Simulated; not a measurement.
# Mg on Pt(111): change of the work function, part 4 of 4

How does Mg on the fcc site change the work function of Pt(111) as the layer fills?

Plane-wave DFT, PBE, built-in PAW.

So far, work function, upper face (eV): step 2 (the clean slab) 5.70; step 3 (37 atoms, coverage 0.111 ML, cell 3x3) 3.80; step 4 (17 atoms, coverage 0.25 ML, cell 2x2) 2.89.

## Step 5: The covered slab, k-mesh 6×6×1, coverage 0.5 ML (continued)

Step by step:

```tsv
step	energy less that of the first step (eV)	largest force component (eV/Å)
1	0.0000	0.8959
2	-0.2859	0.3121
3	-0.3025	0.0682
4	-0.3045	0.0155
5	-0.3048	0.0045
```

The run keeps the 4 symmetry operations that it works with, so distortions that break them were not tested.

The atoms that moved most (Å):

```tsv
atom	dx	dy	dz	length
Mg18	0.000	-0.097	-0.187	0.211
Mg17	0.000	-0.097	-0.187	0.211
Pt16	0.000	-0.010	0.092	0.093
Pt8	0.000	-0.010	0.092	0.093
Pt12	0.000	-0.044	0.064	0.078
Pt4	0.000	-0.044	0.064	0.078
Pt3	0.000	-0.004	0.032	0.032
Pt11	0.000	-0.004	0.032	0.032
```

Final coordinates:

```xyz
18
Lattice="5.5437 0.0000 0.0000 2.7719 4.8010 0.0000 0.0000 0.0000 27.2675" Properties=species:S:1:pos:R:3
Pt    0.0000    0.0000    9.0000
Pt    1.3859    0.8002   11.2632
Pt    2.7719    1.5961   13.6018
Pt    0.0000   -0.0444   15.9698
Pt    1.3859    2.4005    9.0000
Pt    2.7719    3.2007   11.2632
Pt    4.1578    3.9940   13.5746
Pt    1.3859    2.3906   15.9977
Pt    2.7719    0.0000    9.0000
Pt    4.1578    0.8002   11.2632
Pt    5.5437    1.5961   13.6018
Pt    2.7719   -0.0444   15.9698
Pt    4.1578    2.4005    9.0000
Pt    5.5437    3.2007   11.2632
Pt    6.9296    3.9940   13.5746
Pt    4.1578    2.3906   15.9977
Mg    1.3859    0.7031   18.0805
Mg    4.1578    0.7031   18.0805
```

The relaxation took 5 steps and lowered the energy by 0.30 eV; the largest force on the free atoms ends at 0.0045 eV/Å.

The covered face has 3.71 eV, -1.99 eV against the clean one; the bare back face has moved by +0.02 eV, a measure of how thin the slab is.

## Step 6: The covered slab, k-mesh 12×12×1, coverage 1 ML

System of this step: Mg/Pt(111). The cell holds 5 atoms: 4 Pt and 1 Mg. Cell: a = 2.772 Å, b = 2.772 Å, c = 27.268 Å, α = 90.0°, β = 90.0°, γ = 60.0°. Vacuum lies along c.

Another coverage, to see how the dipoles act on each other as their distance changes.

The input, input.yaml:

```yaml
crystal:
  lattice:
    - [2.7718585823, 0.0, 0.0]
    - [1.3859292911, 2.4004999479, 0.0]
    - [0.0, 0.0, 27.2675080478]
  atoms:
    - { symbol: Pt, position: [0.0, 0.0, 0.3300631647] }
    - { symbol: Pt, position: [0.3333333333, 0.3333333333, 0.4130635273] }
    - { symbol: Pt, position: [0.6666666667, 0.6666666667, 0.4976608983] }
    - { symbol: Pt, position: [0.0, 0.0, 0.5833130562] }
    - { symbol: Mg, position: [0.3333333333, 0.3333333333, 0.6699368353] }
kpoints:
  mp_grid: { grid: [12, 12, 1] }
hamiltonian:
  xc: pbe
scf:
  occupations: { method: fermi_dirac, width: 0.1 }
  convergence: { dr2_threshold: 1.0e-08 }
efield:
  axis: 3
  dipole_correction: true
  ramp_position: 0.97
  ramp_width: 0.06
relax:
  f_tol: 0.02
  max_steps: 60
  constraints: [{ sites: [0, 1] }]
output:
  write_potential: true
  write_density: true
  volumetric_format: npy
```

Launch:

```
$ dft run input.yaml --threads 4 --pin off --max-ram 16384MiB --backend cpu --events-out ev --progress --plain --runs-dir out
```

Numbers of over 12 decimals in the logs are rounded to 6 here.

Output:

```text
[...]
Crystal: 5 atoms, lattice volume = 181.434 Å³
Basis set: ecut = 420 eV, 3571 PW (Γ), exchange–correlation on 40×40×384 points (8 copies of the dense FFT grid, shifted against one another)
Bands: 50, of which v1, the nominal top of the filled ones, is band 41 counted from 1 (40 counted from 0)
Symmetry: 6 space group operations
[...]
--- Relaxed structure (5 steps of the walk, 5 accepted, 0 SCFs on fresh bases) ---
  F+E_penalty+E_count = -52015.43548274 eV   max|allowed force component| = 3.969e-4 eV/Å
  atoms:
[...]
- { symbol: Pt, position: [0.333333, 0.333333, 0.413064] }
    - { symbol: Pt, position: [0.666667, 0.666667, 0.498666] }
[...]
- { symbol: Mg, position: [0.333333, 0.333333, 0.668155] }
[key lines of the parts left out:]
SCF converged after 7 iterations
Free energy (F): -52015.435483 eV
Fermi energy:    5.698206 eV
Dipole field:    D = 0.056149 V/Å  (p = 0.056298 e·Å, saw-weighted, corrected)
Work function:   Φ+ = 4.1714 eV   Φ− = 5.7024 eV
```

It took 21 s on 4 threads of Arm Neoverse V1, shared host; peak memory 0.54 GiB.

Step by step:

```tsv
step	energy less that of the first step (eV)	largest force component (eV/Å)
1	0.0000	0.7699
2	-0.0307	0.5380
3	-0.0496	0.0574
4	-0.0502	0.0264
5	-0.0503	0.0004
```

The run keeps the 6 symmetry operations that it works with, so distortions that break them were not tested.

The atoms that moved most (Å):

```tsv
atom	dx	dy	dz	length
Pt4	0.000	0.000	0.101	0.101
Mg5	0.000	0.000	-0.049	0.049
Pt3	0.000	0.000	0.027	0.027
```

The relaxed structure:

```cif
data_structure
_symmetry_space_group_name_H-M 'P 1'
_symmetry_Int_Tables_number 1
_cell_length_a 2.7719
_cell_length_b 2.7719
_cell_length_c 27.2675
_cell_angle_alpha 90.000
_cell_angle_beta 90.000
_cell_angle_gamma 60.000
_cell_volume 181.43
loop_
_atom_site_label
_atom_site_type_symbol
_atom_site_fract_x
_atom_site_fract_y
_atom_site_fract_z
_atom_site_occupancy
Pt1 Pt 0.00000 0.00000 0.33006 1
Pt2 Pt 0.33333 0.33333 0.41306 1
Pt3 Pt 0.66667 0.66667 0.49867 1
Pt4 Pt 0.00000 0.00000 0.58700 1
Mg5 Mg 0.33333 0.33333 0.66815 1
```

The relaxation took 5 steps and lowered the energy by 0.050 eV; the largest force on the free atoms ends at 4.0e-4 eV/Å.

The covered face has 4.17 eV, -1.53 eV against the clean one; the bare back face has moved by +0.03 eV, a measure of how thin the slab is.

## Step 7: Work function against coverage

This step: plane-wave DFT, PBE, built-in PAW; work function against coverage.

The runs are now put side by side.

Numbers from this step:

| Quantity | Value |
| --- | --- |
| work function of the clean face | 5.703 eV |
| largest change of the work function | -2.814 eV |

The work function of the covered face by coverage:

```tsv
coverage (adsorbates/nm²)	work function of the covered face (eV)
0.00	5.70
1.67	3.80
3.76	2.89
7.51	3.71
15.03	4.17
```

The dipole per adsorbate comes from the change of the cell's dipole. Coverage, by row:

```tsv
coverage (1/nm²)	coverage (ML)	work function (eV)	change (eV)	dipole per adsorbate, positive end outwards (debye)	mean height of the added atoms over the highest substrate atom (Å)
1.67	0.1111	3.799	-1.904	3.009	1.98
3.757	0.25	2.889	-2.814	1.99	1.981
7.514	0.5	3.714	-1.989	0.709	2.083
15.03	1	4.171	-1.532	0.276	2.213
```

## Step 8: Summary of results

| Item | Value |
| --- | --- |
| work function of the clean face | 5.70 eV |
| work function at 0.11 ML | 3.80 eV |
| work function at 0.25 ML | 2.89 eV |
| work function at 0.5 ML | 3.71 eV |
| work function at 1 ML | 4.17 eV |
| dipole per adsorbate at 0.11 ML, positive end outwards | 3.01 D |

What this shows: Mg lowers the work function of Pt(111) at the lowest coverage, by 1.90 eV: the adsorbate layer has its positive end outwards. The dipole per adsorbate falls from 3.01 to 0.28 D as the layer fills. Neighbouring dipoles depolarise each other, and heights and bonding change with coverage too. The work function passes a minimum near 0.25 ML among the coverages run and rises again. The slab has 4 layers, at the tabulated experimental lattice constant, one starting site was run, and quantum-size effects of a slab this thin can reach one or two tenths of an eV.

[Logs are printed without paths, hosts, clocks, repeated set-up lines and the standing remarks that a program may print on its own settings, such as how far it seeks lower states.]

[Hosts, paths, dates, database ids (printed as entryN), source tags and the programs' standing remarks are cut or masked in the printed files.]

[Maps of the electrostatic potential energy from the program leave out the sawtooth potential of an applied field or a dipole correction, so their vacuum need not be flat; planar profiles and work functions include it.]
